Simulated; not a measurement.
Input (CCSD(T)/def2-SVPD):

Input for the program:
```yaml
crystal:
  periodic: [false, false, false]
  atoms:
    - {symbol: Na, position_ang: [-0.00000000, -0.00000000, -0.16939466]}
    - {symbol: H, position_ang: [0.00000000, 0.00000000, 1.86334128]}
basis:
  gaussian:
    orbitals: def2-SVPD
total_charge: -1
magnetization: {spin_polarized: true, initial_magnetization: 1}
correlation: {method: ccsd_t, electrons: outside_noble_gas}
output: {forces: true}
```

End of the output:

```
mean field evaluation 8: about -4417.2616 eV, gradient 9.0e-2 eV
mean field evaluation 16: about -4417.2140 eV, gradient 5.4e-1 eV
mean field evaluation 32: about -4417.2273 eV, gradient 7.9e-1 eV
mean field evaluation 64: about -4416.2161 eV, gradient 2.9e-2 eV
mean field evaluation 96: about -4414.3480 eV, gradient 3.0e-2 eV
mean field evaluation 128: about -4414.5195 eV, gradient 3.5e-4 eV
mean field evaluation 160: about -4413.8291 eV, gradient 1.5e-2 eV
mean field evaluation 192: about -4416.2163 eV, gradient 2.7e-3 eV
mean field evaluation 224: about -4415.0874 eV, gradient 5.8e-1 eV
mean field -4417.26209519 eV, -162.3313878703 hartree, gradient 3.5e-6 eV, S^2 0.752165; 13 other end points of the search recorded, 0 dependent functions left out
determinant -4417.26209519 eV, -162.3313878703 hartree, with singles and doubles -4418.23357740 eV, -162.3670891830 hartree
determinant -4416.21627625 eV, -162.2929547333 hartree, with singles and doubles -4417.19663041 eV, -162.3289820842 hartree
determinant -4415.14102724 eV, -162.2534400611 hartree, with singles and doubles -4416.09365477 eV, -162.2884484771 hartree
determinant -4414.51953576 eV, -162.2306006703 hartree, with singles and doubles -4415.22261486 eV, -162.2564383505 hartree
determinant -4414.50795345 eV, -162.2301750282 hartree, with singles and doubles -4414.76321112 eV, -162.2395555748 hartree
determinant -4414.34800385 eV, -162.2242969889 hartree, with singles and doubles -4414.85539555 eV, -162.2429432899 hartree
determinant -4414.08203069 eV, -162.2145226558 hartree, with singles and doubles -4414.87771893 eV, -162.2437636591 hartree
determinant -4413.82917133 eV, -162.2052302453 hartree, with singles and doubles -4414.81134554 eV, -162.2413244820 hartree
determinant -4417.26209519 eV, -162.3313878703 hartree, with singles and doubles -4418.21307485 eV, -162.3663357285 hartree
determinant -4416.21627625 eV, -162.2929547333 hartree, with singles and doubles -4417.18739529 eV, -162.3286426998 hartree
determinant -4415.14102724 eV, -162.2534400611 hartree, with singles and doubles -4416.07499677 eV, -162.2877628083 hartree
determinant -4414.51953576 eV, -162.2306006703 hartree, with singles and doubles -4415.25209742 eV, -162.2575218149 hartree
determinant -4414.50795345 eV, -162.2301750282 hartree, with singles and doubles -4414.76384706 eV, -162.2395789449 hartree
determinant -4414.34800385 eV, -162.2242969889 hartree, with singles and doubles -4414.84335408 eV, -162.2425007742 hartree
determinant -4414.08203069 eV, -162.2145226558 hartree, with singles and doubles -4414.93908863 eV, -162.2460189541 hartree
5 core orbitals not correlated
reference -4417.26209519 eV, -162.3313878703 hartree; 2, 1 occupied and 19, 20 virtual orbitals, 238 factors
densities: 0.05 GiB planned
second order -0.67798922 eV of doubles, -0.00000000 eV of singles
coupled cluster: 0.05 GiB planned
cycle   1  -0.95095512 eV  change    2.5e-5 eV  update   5.7e-4
cycle   2  -0.95097614 eV  change   -2.1e-5 eV  update   4.1e-4
cycle   3  -0.95098743 eV  change   -1.1e-5 eV  update   1.3e-4
cycle   4  -0.95100444 eV  change   -1.7e-5 eV  update   6.1e-5
cycle   5  -0.95102317 eV  change   -1.9e-5 eV  update   1.2e-5
cycle   6  -0.95103284 eV  change   -9.7e-6 eV  update   4.2e-6
cycle   7  -0.95103419 eV  change   -1.4e-6 eV  update   1.4e-6
cycle   8  -0.95103333 eV  change    8.6e-7 eV  update   5.6e-7
cycle   9  -0.95103322 eV  change    1.2e-7 eV  update   1.8e-7
perturbative correction -0.00706475 eV, -0.0002596247 hartree
the calculation of the forces begins
Total energy: -4418.22019315 eV, -162.3665973211 hartree
Atom 0 at    -0.000000    -0.000000    -0.169395 Å, force    -0.000000     0.000000    -0.127974 eV/Å
Atom 1 at     0.000000     0.000000     1.863341 Å, force     0.000000    -0.000000     0.127974 eV/Å
Dipole moment:     0.000000     0.000000     0.068804 e Å
```
